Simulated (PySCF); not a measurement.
Gas-phase reaction: Si(CH₃)₄ + CH₄ = CH₃SiH₃ + 2 C₂H₅

Energies from PySCF (xtb for GFN2), thermal terms from the rigid-rotor harmonic-oscillator model, ideal gas at 1 bar. † marks an energy on the PBE0/def2-TZVP geometry and frequencies; other levels use their own. MP2 and CCSD(T) freeze the core. 6-31G* has spherical d functions here. Open shells (unrestricted): C₂H₅ (multiplicity 2); the rest are closed-shell singlets. GFN2 has no spin-polarisation term. B3LYP is the form with VWN-RPA correlation. MP2 isn't extrapolated to the basis-set limit. CCSD(T) isn't extrapolated to the basis-set limit.

```tsv
level	ΔH°(298 K), kJ
B3LYP/6-31G*	450
BLYP/def2-TZVP†	442
CCSD(T)/def2-SVP†	460
GFN2-xTB	___
HF/6-31G*	341
M06-2X/def2-TZVP†	500
MP2/def2-SVP†	___
MP2/def2-TZVPP†	___
PBE0/def2-SVP†	466
PBE0/def2-TZVP	473
r2SCAN/def2-TZVP†	___
```

**Question.** Complete the blanks.

**Answer.** 
- GFN2-xTB, ΔH°(298 K), kJ: 411
- MP2/def2-SVP†, ΔH°(298 K), kJ: 487
- MP2/def2-TZVPP†, ΔH°(298 K), kJ: 522
- r2SCAN/def2-TZVP†, ΔH°(298 K), kJ: 464
